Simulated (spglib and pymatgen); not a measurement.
## AlPt3 in I4/mcm

```cif
data_Al4Pt12
_chemical_formula_sum 'Al4 Pt12'
_space_group_name_H-M_alt 'I4/mcm'
_space_group_IT_number 140
_space_group_name_Hall '-I 4 2c'
_cell_length_a 5.52881
_cell_length_b 5.52881
_cell_length_c 7.90640
_cell_angle_alpha 90.000
_cell_angle_beta 90.000
_cell_angle_gamma 90.000
loop_
_atom_site_label
_atom_site_type_symbol
_atom_site_symmetry_multiplicity
_atom_site_Wyckoff_symbol
_atom_site_fract_x
_atom_site_fract_y
_atom_site_fract_z
_atom_site_occupancy
Al1 Al 4 b 0.00000 0.50000 0.25000 1
Pt1 Pt 4 a 0.00000 0.00000 0.25000 1
Pt2 Pt 8 h 0.22014 0.27986 0.00000 1
```

Question: Decompose the zone-centre vibrations into irreducible representations and say which are IR or Raman active.

Answer: Point group 4/mmm, 8 atoms in the primitive cell, 24 modes. Γ = A1g + 2A2g + B1g + 2B2g + 3Eg + 3A2u + B1u + 4Eu. Acoustic: A2u + Eu. IR active: 2A2u + 3Eu. Raman active: A1g + B1g + 2B2g + 3Eg. Silent: 2A2g + B1u. (Labels as in phonopy's character tables, standard setting.)

Coordinates from mp-1080448 of the Materials Project (computed, not measured). By spglib and pymatgen, symprec 0.01 Å.
